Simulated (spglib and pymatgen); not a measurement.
Na₂PHO₄: one structure

An unreduced description of a crystal follows.

```
CELL_PARAMETERS angstrom
    -11.76865    -2.90252    -0.22862
      9.24653    -3.47907     1.17824
     -9.27762     4.30160     4.26670
ATOMIC_POSITIONS crystal
  H  0.32743 0.85071 0.14417
  H  0.82743 0.27659 0.08743
  H  0.34585 0.79501 0.58743
  H  0.84585 0.36913 0.64417
  Na 0.83664 0.32286 0.36580
  Na 0.07231 0.16663 0.36227
  Na 0.10097 0.19529 0.86227
  Na 0.57231 0.45043 0.86933
  Na 0.60097 0.47909 0.36933
  Na 0.83664 0.32286 0.86580
  Na 0.33664 0.82286 0.36580
  Na 0.33664 0.82286 0.86580
  O  0.27905 0.97598 0.23495
  O  0.09073 0.21718 0.61106
  O  0.41254 0.68935 0.01099
  O  0.59057 0.83985 0.28438
  O  0.26074 0.95637 0.72061
  O  0.76074 0.03755 0.51099
  O  0.58271 0.83199 0.78438
  O  0.59073 0.43672 0.62054
  O  0.08271 0.80587 0.44722
  O  0.08255 0.20900 0.11106
  O  0.09057 0.81373 0.94722
  O  0.89423 0.59116 0.73495
  O  0.91254 0.60817 0.22061
  O  0.39423 0.66974 0.49665
  O  0.58255 0.42854 0.12054
  O  0.77905 0.05456 0.99665
  P  0.58270 0.73434 0.83973
  P  0.59058 0.74222 0.33973
  P  0.08270 0.90350 0.39187
  P  0.09058 0.91138 0.89187
```

Determine the space group and list the independent atoms.

Monoclinic, point group 2/m, Pearson symbol mP32; the primitive cell holds 32 atoms. Sites, in one of the equivalent choices of origin:

Space group P2₁/c (No. 14); a = 5.507 Å, b = 6.927 Å, c = 11.081 Å, α = γ = 90.00°, β = 116.32°

```tsv
atom	site	symmetry	x	y	z
Na	2a	-1	0.0000	0.0000	0.0000
Na	2c	-1	0.0000	0.0000	0.5000
Na	4e	1	0.3919	0.2357	0.3884
H	4e	1	0.0371	0.5092	0.2587
P	4e	1	0.6654	0.2539	0.1915
O	4e	1	0.3598	0.2459	0.1050
O	4e	1	0.2369	0.7539	0.1555
O	4e	1	0.7906	0.4241	0.1454
O	4e	1	0.7893	0.0576	0.1584
```

The structure is the DFT-relaxed one (GGA, GGA+U or r2SCAN) of Materials Project entry mp-703305. Worked out with spglib and pymatgen to 0.01 Å.
